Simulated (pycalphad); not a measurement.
An equivalent pycalphad script:

```python
from pycalphad import Database, equilibrium, calculate, variables as v
import numpy as np
db = Database('COST507.tdb')
comps = ['AL', 'CR', 'MN', 'MG', 'VA']
phases = ['AL11CR2', 'AL11MN4', 'AL12MN', 'AL13CR2', 'AL4CR', 'AL4MN', 'AL6MN', 'AL8CR5_H', 'AL8CR5_L', 'AL8MN5_D810', 'AL9CR4_H', 'AL9CR4_L', 'ALCR2', 'ALMGMN_T', 'ALMG_BETA', 'ALMG_EPS', 'ALMG_GAMMA', 'BCC_A2', 'CBCC_A12', 'CR3MN5', 'CUB_A13', 'FCC_A1', 'HCP_A3', 'HIGH_SIGMA', 'LIQUID', 'SIGMA']
eq = equilibrium(db, comps, phases, {v.X('CR'): 0.0265, v.X('MN'): 0.025, v.X('MG'): 0.0117, v.T: np.arange(1650, 349, -40), v.P: 101325, v.N: 1}, output=['HM', 'SM'])
```

CALPHAD calculation (pycalphad, COST 507 light-alloy database (1999)), 1 atm. No gas phase is included, though pure Mg would boil below 1650 K. The database dates from 1999; later assessments differ in places, in temperatures and in the compounds included. The system is extrapolated from its subsystems; higher-order compounds may be missing. Amounts are mole fractions of atoms. Diffusion is slow at the low end, where real alloys seldom reach equilibrium.

Results at three of the temperatures:

```
T = 1450.00 K, P = 101325 Pa, N = 1 mol of atoms
G = -83467 J/mol, H = 43168 J/mol, S = 87.33 J/(mol K)  (SER reference)
chemical potentials (J/mol): Al -79599, Cr -134022, Mn -151773, Mg -132758
phase             fraction      x(Al)      x(Cr)      x(Mn)      x(Mg)
LIQUID              1.0000     0.9368     0.0265     0.0250     0.0117
```

```
T = 930.00 K, P = 101325 Pa, N = 1 mol of atoms
G = -42103 J/mol, H = 20145 J/mol, S = 66.93 J/(mol K)  (SER reference)
chemical potentials (J/mol): Al -37838, Cr -108438, Mn -116029, Mg -75359
phase             fraction      x(Al)      x(Cr)      x(Mn)      x(Mg)
LIQUID              0.6753     0.9724     0.0011     0.0092     0.0173
AL13CR2             0.1933     0.8667     0.1333       none       none
AL6MN               0.1314     0.8571       none     0.1429       none
```

```
T = 530.00 K, P = 101325 Pa, N = 1 mol of atoms
G = -21596 J/mol, H = 705 J/mol, S = 42.08 J/(mol K)  (SER reference)
chemical potentials (J/mol): Al -16928, Cr -95080, Mn -114754, Mg -29827
phase             fraction      x(Al)      x(Cr)      x(Mn)      x(Mg)
FCC_A1              0.6264     0.9813   2.39e-05   6.28e-06     0.0187
AL13CR2             0.1986     0.8667     0.1333       none       none
AL6MN               0.1750     0.8571       none     0.1429       none
```

Changes of the phase set, refined by bisection:

| T (K) | phases above | phases below |
|---|---|---|
| 1136.8 | liquid | AL11CR2 + liquid |
| 1020.7 | AL11CR2 + liquid | AL11CR2 + AL4MN + liquid |
| 1004.3 | AL11CR2 + AL4MN + liquid | AL11CR2 + AL13CR2 + AL4MN + liquid |
| 1003.9 | AL11CR2 + AL13CR2 + AL4MN + liquid | AL13CR2 + AL4MN + liquid |
| 971.6 | AL13CR2 + AL4MN + liquid | AL13CR2 + AL4MN + AL6MN + liquid |
| 971.4 | AL13CR2 + AL4MN + AL6MN + liquid | AL13CR2 + AL6MN + liquid |
| 924.6 | AL13CR2 + AL6MN + liquid | AL13CR2 + AL6MN + fcc + liquid |
| 906.7 | AL13CR2 + AL6MN + fcc + liquid | AL13CR2 + AL6MN + fcc |
| 524.9 | AL13CR2 + AL6MN + fcc | AL12MN + AL13CR2 + AL6MN + fcc |
| 470.2 | AL12MN + AL13CR2 + AL6MN + fcc | AL12MN + AL13CR2 + fcc |
| 423.5 | AL12MN + AL13CR2 + fcc | AL12MN + AL13CR2 + ALMG_BETA + fcc |

Database names, with the compositions (at.%) that they take in these runs: AL11CR2: Al 85 Cr 15; AL4MN: Al 80 Mn 20; AL13CR2: Al 87 Cr 13; AL6MN: Al 86 Mn 14; AL12MN: Al 92 Mn 8; ALMG_BETA: Al 61 Mg 39. FCC_A1 is fcc. An entry "none" or "no" means that the model of the phase leaves that element out.
